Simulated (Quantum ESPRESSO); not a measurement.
# Quadrupole interaction in Rb₃Na(WO₄)₂

```
CELL_PARAMETERS angstrom
      6.35811     0.00000     0.00000
     -3.17906     5.50628     0.00000
      0.00000     0.00000     8.02293
ATOMIC_POSITIONS crystal
  Rb 0.00000 0.00000 0.50000
  Rb 0.66667 0.33333 0.16861
  Rb 0.33333 0.66667 0.83139
  Na 0.00000 0.00000 0.00000
  W  0.66667 0.33333 0.72365
  W  0.33333 0.66667 0.27635
  O  0.82150 0.64301 0.80462
  O  0.17850 0.35699 0.19538
  O  0.35699 0.17849 0.80462
  O  0.64301 0.82151 0.19538
  O  0.82151 0.17850 0.80462
  O  0.17849 0.82150 0.19538
  O  0.66667 0.33333 0.49864
  O  0.33333 0.66667 0.50136
```
The geometry is a computed Materials Project entry, not a measured one. It is Rb3Na(WO4)2 in P-3m1; whether this form has been observed was not checked. Stability against distortions was not tested. Forces on the atoms reach 1.10 eV/Å at this level. The run has no spin polarisation.

Computed: field gradients by a PBE PAW density (pw.x of a modified build of Quantum ESPRESSO, JTH datasets) with the all-electron reconstruction of Petrilli and co-workers, 30 Ha, k-mesh 4×4×3 through Γ.

```csv
site,site symmetry,Vzz (10²¹ V/m²),η_Q,∣C_Q∣ (MHz)
Rb1 (atom 1),-3m,-4.48,0.00,29.9 (⁸⁵Rb)
"Rb2 (atoms 2, 3)",3m,-2.07,0.00,13.8 (⁸⁵Rb)
Na (atom 4),-3m,-0.42,0.00,1.07 (²³Na)
"W (atoms 5, 6)",3m,-7.15,0.00,–
"O1 (atoms 7, 8, 9, 10, 11, 12)",m,1.44,0.55,0.89 (¹⁷O)
"O2 (atoms 13, 14)",3m,0.68,0.00,0.42 (¹⁷O)
```

Quadrupole moments taken as inputs (sizes, barn, from the tables of PySCF and pymatgen): ⁸⁵Rb 0.276, ²³Na 0.104, ¹⁷O 0.0256.

Principal values are ordered |Vxx| ≤ |Vyy| ≤ |Vzz|, η = (Vxx − Vyy)/Vzz, and C_Q = eQVzz/h is given by its size. Cores are frozen. Against all-electron runs on small test molecules, this scheme's |Vzz| missed by −2 to +6 % on O. Rb, Na, W had no test against all-electron runs. Spin–orbit coupling is left out, a limit on W. Static lattice: thermal averaging is not included.
